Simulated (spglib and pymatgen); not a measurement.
**Ba(CdGe)2 in I4/mmm**

```cif
data_Ba2Cd4Ge4
_chemical_formula_sum 'Ba2 Cd4 Ge4'
_space_group_name_H-M_alt 'I4/mmm'
_space_group_IT_number 139
_space_group_name_Hall '-I 4 2'
_cell_length_a 4.73885
_cell_length_b 4.73885
_cell_length_c 11.27043
_cell_angle_alpha 90.000
_cell_angle_beta 90.000
_cell_angle_gamma 90.000
loop_
_atom_site_label
_atom_site_type_symbol
_atom_site_symmetry_multiplicity
_atom_site_Wyckoff_symbol
_atom_site_fract_x
_atom_site_fract_y
_atom_site_fract_z
_atom_site_occupancy
Ba1 Ba 2 a 0.00000 0.00000 0.00000 1
Cd1 Cd 4 d 0.00000 0.50000 0.25000 1
Ge1 Ge 4 e 0.00000 0.00000 0.38645 1
```

Problem. Decompose the zone-centre vibrations into irreducible representations and say which are IR or Raman active.

Solution. Point group 4/mmm, 5 atoms in the primitive cell, 15 modes. Γ = A1g + B1g + 2Eg + 3A2u + 3Eu. Acoustic: A2u + Eu. IR active: 2A2u + 2Eu. Raman active: A1g + B1g + 2Eg. Silent: none. (Labels as in phonopy's character tables, standard setting.)

Coordinates from mp-1069712 of the Materials Project (computed, not measured). (spglib and pymatgen; tolerance 0.01 Å.)
